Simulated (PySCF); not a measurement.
C2H2F2OSi (SMILES C#C[Si](O)(F)F), singlet, geometry from GFN2-xTB; PySCF with PBE/6-31G, IEF-PCM(2-propanol).

Here is a job for PySCF.
```python
from pyscf import gto, scf, dft, solvent

mol = gto.M(
    atom='''
C     2.55644572    0.32816884   -0.87272518
C     1.42749144    0.19738733   -0.48545102
Si   -0.29365630   -0.02320711    0.10216425
O    -0.88824992    1.40830750    0.50445502
F    -0.38864895   -1.04600884    1.32667417
F    -1.21779166   -0.74017287   -0.98710406
H     3.54501995    0.44650884   -1.21133866
H    -1.77348988    1.53422906    0.83832522
''',
    basis='6-31g',
    verbose=4,
)

mf = dft.RKS(mol)
mf.xc = 'pbe'
mf = mf.PCM()
mf.with_solvent.method = 'IEF-PCM'
mf.with_solvent.eps = 19.264
mf.with_solvent.vdw_scale = 1.1
mf.kernel()
```

Problem. Predict the main parts of the log of this PySCF run.

Solution. 
```
PySCF version 2.14.0

[INPUT] verbose = 4
[INPUT] num. atoms = 8
[INPUT] num. electrons = 54
[INPUT] charge = 0
[INPUT] spin (= nelec alpha-beta = 2S) = 0
[INPUT] symmetry False subgroup None
[INPUT] Mole.unit = angstrom
[INPUT] Symbol           X                Y                Z      unit          X                Y                Z       unit  Magmom
[...]
nuclear repulsion = 293.282402053478
number of shells = 36
number of NR pGTOs = 164
number of NR cGTOs = 62
basis = 6-31g
ecp = {}

******** <class 'pyscf.solvent._attach_solvent.PCMRKS'> ********
method = PCMRKS
initial guess = minao
damping factor = 0
level_shift factor = 0
DIIS = <class 'pyscf.scf.diis.CDIIS'>
diis_start_cycle = 1
diis_space = 8
diis_damp = 0
SCF conv_tol = 1e-09
SCF conv_tol_grad = None
SCF max_cycles = 50
direct_scf = True
direct_scf_tol = 1e-13
XC library pyscf.dft.libxc version 7.1.2
    S. Lehtola, C. Steigemann, M. J. T. Oliveira, and M. A. L. Marques,  SoftwareX 7, 1–5 (2018)
XC functionals = pbe
    J. P. Perdew, K. Burke, and M. Ernzerhof,  Phys. Rev. Lett. 77, 3865 (1996)
    J. P. Perdew, K. Burke, and M. Ernzerhof,  Phys. Rev. Lett. 78, 1396 (1997)
    J. P. Perdew, K. Burke, and M. Ernzerhof,  Phys. Rev. Lett. 77, 3865 (1996)
    J. P. Perdew, K. Burke, and M. Ernzerhof,  Phys. Rev. Lett. 78, 1396 (1997)
radial grids:
    Treutler-Ahlrichs [JCP 102, 346 (1995); DOI:10.1063/1.469408] (M4) radial grids

becke partition: Becke, JCP 88, 2547 (1988); DOI:10.1063/1.454033
pruning grids: <function nwchem_prune>
grids dens level: 3
symmetrized grids: False
atomic radii adjust function: <function treutler_atomic_radii_adjust>
small_rho_cutoff = 0
******** <class 'pyscf.solvent.pcm.PCM'> (In testing) ********

WARN: PCM is an experimental feature. It is still in testing.
Features and APIs may be changed in the future.

lebedev_order = 29 (302 grids per sphere)
eps = 19.264
frozen = False
Set gradient conv threshold to 3.16228e-05
Initial guess from minao.
tot grids = 109640
PCM E_diel = -0.000601453997424134
Solvent Energy = -0.000601453997424134
init E= -642.009390269362
[...]
PCM E_diel = -0.0280387628220562
Solvent Energy = -0.0280387628220562
cycle= 1 E= -640.999242679519  delta_E= 1.01  |g|= 1.12  |ddm|= 3.07
[...]
PCM E_diel = -0.0190906331702256
Solvent Energy = -0.0190906331702256
cycle= 2 E= -640.504267028908  delta_E= 0.495  |g|= 1.99  |ddm|= 2.85
[...]
PCM E_diel = -0.0191764197045807
Solvent Energy = -0.0191764197045807
cycle= 3 E= -641.233657550311  delta_E= -0.729  |g|= 0.201  |ddm|= 1.89
[...]
PCM E_diel = -0.0203010334433884
Solvent Energy = -0.0203010334433884
cycle= 4 E= -641.24258688076  delta_E= -0.00893  |g|= 0.0712  |ddm|= 0.227
[...]
PCM E_diel = -0.0195023844960961
Solvent Energy = -0.0195023844960961
cycle= 5 E= -641.243065543025  delta_E= -0.000479  |g|= 0.0418  |ddm|= 0.0741
[...]
PCM E_diel = -0.0199710750538133
Solvent Energy = -0.0199710750538133
cycle= 6 E= -641.243462019137  delta_E= -0.000396  |g|= 0.0147  |ddm|= 0.0415
[...]
PCM E_diel = -0.019814444320642
Solvent Energy = -0.019814444320642
cycle= 7 E= -641.24351477042  delta_E= -5.28e-05  |g|= 0.0023  |ddm|= 0.0125
[...]
PCM E_diel = -0.0198185597347343
Solvent Energy = -0.0198185597347343
cycle= 8 E= -641.243515956844  delta_E= -1.19e-06  |g|= 0.000152  |ddm|= 0.00209
[...]
PCM E_diel = -0.0198204130424265
Solvent Energy = -0.0198204130424265
cycle= 9 E= -641.243515961358  delta_E= -4.51e-09  |g|= 2.88e-05  |ddm|= 0.000182
[...]
PCM E_diel = -0.0198202849534178
Solvent Energy = -0.0198202849534178
cycle= 10 E= -641.243515961582  delta_E= -2.24e-10  |g|= 3e-06  |ddm|= 5.49e-05
[...]
PCM E_diel = -0.0198203714296136
Solvent Energy = -0.0198203714296136
Extra cycle  E= -641.243515961572  delta_E= 9.55e-12  |g|= 6.31e-06  |ddm|= 1.09e-05
converged SCF energy = -641.243515961572
```
